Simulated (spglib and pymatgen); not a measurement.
Space group P-1 (No. 2); a = 4.7151 Å, b = 7.3835 Å, c = 7.6485 Å, α = 106.45°, β = 102.31°, γ = 90.27°

```tsv
atom	site	symmetry	x	y	z
Sb	2i	1	0.3531	0.1848	0.2834
Pb	2i	1	0.1685	0.3523	0.7984
F	2i	1	0.2805	0.5656	0.0907
F	2i	1	0.0524	0.0552	0.3384
F	2i	1	0.5126	0.0512	0.8283
F	2i	1	0.5849	0.1998	0.5230
F	2i	1	0.6534	0.3160	0.2280
F	2i	1	0.2078	0.4187	0.3959
F	2i	1	0.1176	0.1866	0.0480
```

Question: Which reflections appear in the electron diffraction pattern down [100]?

Answer: one of each Friedel pair, out to 0.44 1/Å (kinematic intensities, thin crystal, no double diffraction; above 0.5 % of the strongest):

```csv
hkl,g (1/Å),d (Å),I (%)
001,0.140,7.150,1.2
010,0.142,7.064,2.6
011,0.226,4.423,11
0 1 -2,0.274,3.645,25
0 2 -1,0.277,3.611,95
002,0.280,3.575,100
020,0.283,3.532,25
0 2 -2,0.335,2.983,37
012,0.348,2.871,30
021,0.350,2.854,60
0 1 -3,0.402,2.488,6.3
0 3 -1,0.407,2.459,1.6
003,0.420,2.383,4.4
030,0.425,2.355,0.8
0 2 -3,0.433,2.312,18
0 3 -2,0.435,2.297,55
```

The structure is the DFT-relaxed one (GGA, GGA+U or r2SCAN) of Materials Project entry mp-1105453. By spglib and pymatgen, symprec 0.01 Å.
